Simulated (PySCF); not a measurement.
Gas-phase reaction: 3 SiI₄ + SiH + 3 H → 4 SiHI₃

Energies from PySCF, thermal terms from the rigid-rotor harmonic-oscillator model, ideal gas at 1 bar. † marks an energy on the PBE0/def2-TZVP geometry and frequencies; other levels use their own. MP2 and CCSD(T) freeze the core. Open shells (unrestricted): SiH (multiplicity 2, electronic degeneracy 4), H (multiplicity 2); the rest are closed-shell singlets. Spin-orbit splitting is ignored; it lowers the true energy and changes the entropy of SiH. B3LYP is the form with VWN-RPA correlation. I: scalar-relativistic def2 core potential, no spin-orbit coupling. MP2 isn't extrapolated to the basis-set limit; its ΔH°(298 K) is -927.0 kJ in def2-SVP and -956.0 kJ in def2-TZVPP. CCSD(T) isn't extrapolated to the basis-set limit. The harmonic model lacks anharmonicity and excited electronic states, which grow with temperature; levels with a mode under 35 cm⁻¹ are left out. Soft modes under 120 cm⁻¹ make the harmonic entropy rough for SiI₄, SiHI₃.

| level | ΔE electronic, kJ | ΔH°(298 K), kJ | ΔS°(298 K), J/K | ΔG°(1200 K), kJ |
|---|---|---|---|---|
| B3LYP/def2-TZVP† | -1070 | -1016 | -282 | -649 |
| BLYP/def2-TZVP† | -1046 | -992 | -282 | -625 |
| CCSD(T)/def2-SVP† | -1014 | -960 | -282 | -593 |
| HF/def2-TZVP† | -904 | -850 | -282 | -483 |
| MP2/def2-SVP† | -981 | -927 | -282 | -560 |
| PBE/def2-SVP | -1023 | -971 | -282 | -606 |
| PBE0/def2-QZVP† | -1047 | -993 | -282 | -626 |
| PBE0/def2-TZVP | -1044 | -989 | -282 | -622 |
| r2SCAN/def2-TZVP† | -1063 | -1008 | -282 | -641 |
| ωB97X-V/def2-TZVP† | -1068 | -1014 | -282 | -647 |
ΔH° is lowest at B3LYP/def2-TZVP† and highest at HF/def2-TZVP†. No reference value is set beside these.
